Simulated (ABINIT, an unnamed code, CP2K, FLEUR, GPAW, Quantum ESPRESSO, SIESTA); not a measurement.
## TiPd (P1, 2 atoms in the cell) computed with different codes at matched settings

Self-consistent single point.

```yaml
crystal:
  lattice:
    - [3.17580, 0.00000, 0.00000]
    - [0.00000, 3.17580, 0.00000]
    - [0.00000, 0.00000, 3.17580]
  atoms:
    - { symbol: Ti, position: [0.51086, 0.50389, 0.50314] }
    - { symbol: Pd, position: [0.98914, 0.99611, 0.99686] }
```

All programs got the same cell, k-point mesh and kind of occupations (in the unnamed code's words: kpoints.mp_grid.grid = 9 9 9; scf.occupations.method = gaussian; scf.occupations.width = 0.05 eV); potentials, basis and cutoffs are each program's usual ones.

```csv
code,model,pressure (GPa),largest force (eV/Å),cutoff
unnamed code,"LDA (PW92), PAW files made with PBE",-11.06,0.175,default
SIESTA,"LDA PW92, numerical atomic orbitals TZP, PseudoDojo LDA standard norm-conserving potentials (rewritten from UPF to PSML)",-13.00,0.177,grid 300 Ry
CP2K,"LDA (Pade form), GPW, DZVP-MOLOPT-SR-GTH basis, GTH-PADE potentials (GTH_POTENTIALS)",-13.75,0.142,grid 600 Ry
FLEUR,"LDA (Vosko-Wilk-Nusair), all-electron FLAPW (FLEUR), scalar-relativistic valence",–,0.188,Kmax 4.2 1/bohr
GPAW,"LDA (Perdew-Wang 92), GPAW PAW datasets LDA (gpaw-data 1.0.1)",-10.72,0.173,800 eV
ABINIT,"LDA (PW92), PAW (JTH v2.0 LDA PAW)",-10.82,0.174,30 Ha
Quantum ESPRESSO,"LDA (PZ), GBRV 1.5 ultrasoft (LDA) pseudopotentials",-10.99,0.180,50 Ry
```

A dash marks a value that a program does not give, or that is left out as unsure.

The spread over the programs that give each value: pressure within 3.03 GPa; largest force within 0.046 eV/Å.

The starting cell comes from a database of computed structures (which also holds hypothetical and non-ambient phases and stackings), without a prior relaxation at this level. Its atoms were displaced at random from the sites of space group no. 221. On the unnamed code's run: Spin polarisation is off. In the base run, with a pressure of about -11 GPa the cell is away from its equilibrium volume at this level.

Question: Why do the programs differ, and what cannot be compared?

Answer: Differences of this kind can come from the potentials, where these differ, and from what each basis and cutoff leave unconverged. The valence holds different numbers of electrons (unnamed code 30, SIESTA 30, CP2K 30, FLEUR 28, GPAW 28, ABINIT 30, Quantum ESPRESSO 28). The zero of total energies and Fermi levels follows the potentials and each program's conventions, so they are not compared here. SIESTA and CP2K use small atom-centred bases, whose incompleteness enters pressures, forces and empty levels differently from a plane-wave cutoff. FLEUR treats all electrons, but the usual bases taken here (sphere radii, linearisation, local orbitals, empty states) were not tested for convergence, so the values are no reference for the others. The unnamed code's pressure is given at a fixed set of plane waves, as the other plane-wave codes print theirs. The same LDA comes in different parametrisations, which differ slightly. In the pressure, SIESTA (by 2.10) and CP2K (by 2.85) lie more than 1 GPa from the median of the plane-wave programs.

Left out of this page: Elk (not drawn, or without a comparable value).

Keys are those of the unnamed code.
